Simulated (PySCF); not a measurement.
Gas-phase reaction: 6 O + C₃H₆ (propylene) → 3 HCOOH

Energies from PySCF, thermal terms from the rigid-rotor harmonic-oscillator model, ideal gas at 1 bar. The comparison is the NASA 1993 polynomial table, which mixes measured and estimated data. † marks an energy on the PBE0/def2-TZVP geometry and frequencies. MP2 freezes the core. Open shells (unrestricted): O (multiplicity 3); the rest are closed-shell singlets. Spin-orbit splitting is ignored; it lowers the true energy and changes the entropy of O. MP2 isn't extrapolated to the basis-set limit.

MP2/def2-SVP† gives ΔH°(298 K) = -2621.6 kJ.

Task: What does M06-2X/def2-TZVP† give, and where does the table lie?

Result: M06-2X/def2-TZVP†: -2656.1 kJ. Table: -2650.5 kJ.
